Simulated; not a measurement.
Dissociation curve of FBe (cation, charge +1), lowest singlet found (which spin is the ground state isn't settled by this scan).

- RKS-PBE = restricted PBE/cc-pVDZ
- UKS-PBE = unrestricted PBE/cc-pVDZ
- UKS-CAM-B3LYP = unnamed code with unrestricted CAM-B3LYP/cc-pVDZ
- FCI = unnamed code with full CI/cc-pVDZ, frozen core

Energies relative to the lowest point of each curve between 1.20 and 1.66 Å, where full CI is lowest, in kJ/mol; the last columns give the error against full CI:

```
R / Å  RKS-PBE  UKS-PBE  UKS-CAM-B3LYP    FCI  RKS-PBE − FCI  UKS-PBE − FCI  UKS-CAM-B3LYP − FCI
-----  -------  -------  -------------  -----  -------------  -------------  -------------------
1.11     225.3    225.3          207.0  232.9           -7.6           -7.6                -25.9
1.20      80.7     80.7           68.3   84.2           -3.5           -3.5                -15.9
1.27      24.7     24.7           17.0   26.3           -1.6           -1.6                 -9.3
1.32       5.6      5.6            1.2    6.3           -0.7           -0.7                 -5.2
1.39       0.0      0.0            0.0    0.0            0.0            0.0                  0.0
1.44       7.2      7.2           10.3    7.0            0.2            0.2                  3.3
1.49      21.2     21.2           27.5   21.2            0.1            0.1                  6.3
1.53      36.2     36.2           45.0   36.4           -0.2           -0.2                  8.6
1.59      63.4     63.4           75.8   64.2           -0.8           -0.8                 11.7
1.66      99.9     99.9          116.6  101.6           -1.7           -1.7                 15.0
1.74     145.2    145.2          166.8  148.2           -3.0           -3.0                 18.6
1.83     197.7    197.7          224.8  202.1           -4.4           -4.4                 22.7
1.92     249.6    249.6          282.2  254.8           -5.2           -5.2                 27.4
2.07     330.7    330.7          372.3  334.5           -3.8           -3.8                 37.8
2.22     402.4    399.8          443.7  398.4            4.0            1.5                 45.3
2.44     488.6    470.7          501.9  459.4           29.2           11.3                 42.5
2.69     562.0    518.6          524.5  493.1           68.9           25.5                 31.3
```

RKS-PBE is furthest from FCI at 2.69 (68.9 kJ/mol, above); its mean absolute error over the points is 7.9 kJ/mol.

UKS-PBE is furthest from FCI at 2.69 (25.5 kJ/mol, above); its mean absolute error over the points is 4.2 kJ/mol.

UKS-CAM-B3LYP is furthest from FCI at 2.22 (45.3 kJ/mol, above); its mean absolute error over the points is 19.2 kJ/mol.

The scan ran from 1.11 to 5.19 Å; beyond the distances shown full CI changes its symmetry label. The restricted form behind RKS-PBE keeps the bonding electrons paired and can't separate into open-shell fragments. The unrestricted determinant behind UKS-PBE is spin-contaminated at 2.22 to 2.69 Å (<S²> up to 0.8, against 0.00 for a pure singlet). The unrestricted determinant behind UKS-CAM-B3LYP is spin-contaminated at 2.22 to 2.69 Å (<S²> up to 1.0, against 0.00 for a pure singlet).
